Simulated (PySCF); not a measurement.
Si(AsH2)(F)2(Me) (CH₅AsF₂Si), SMILES C[Si](F)(F)[AsH2]. Atoms are numbered in the order given.

```xyz
10

C      1.5391    -1.7981     0.0000
Si    -0.0657    -0.8633     0.0000
F     -0.9325    -1.3141    -1.2993
F     -0.9325    -1.3141     1.2993
As     0.0208     1.5015     0.0000
H      2.1336    -1.5491    -0.8927
H      1.3463    -2.8833     0.0000
H      2.1336    -1.5491     0.8927
H      1.0850     1.4805     1.1014
H      1.0850     1.4805    -1.1014
```

The structure is a stationary point at B3LYP-D3(BJ)/def2-SVP. This is a generated structure with no PubChem entry under its InChIKey; it may be hypothetical.

Calculation: PBE0/pcSseg-1 in PySCF.

GIAO shieldings, no solvent; atoms alike by connectivity are averaged. δ = σ(ref) − σ: ¹³C against TMS (σ = 186.3 ppm); ²⁹Si against TMS (σ = 352.7 ppm); ¹⁹F against CFCl3 (σ = 167.2 ppm); ⁷⁵As against AsH3 (σ = 1910.2 ppm); ¹H against TMS (σ = 31.56 ppm), references at their B3LYP-D3(BJ)/def2-TZVP geometries, non-relativistic.

```csv
atoms,nucleus,count,δ (ppm)
C1,¹³C,1,8.4
Si2,²⁹Si,1,37.4
"F3, F4",¹⁹F,2,(withheld)
As5,⁷⁵As,1,(withheld)
"H9, H10",¹H,2,2.22
"H6, H7, H8",¹H,3,(withheld)
```

Problem. What belongs in the gaps? (The exact figures need the calculation; the answer reports its results.)

Solution. 
- F3, F4, δ (ppm): -133.9
- H6, H7, H8, δ (ppm): 0.93
- As5, δ (ppm): -15.5
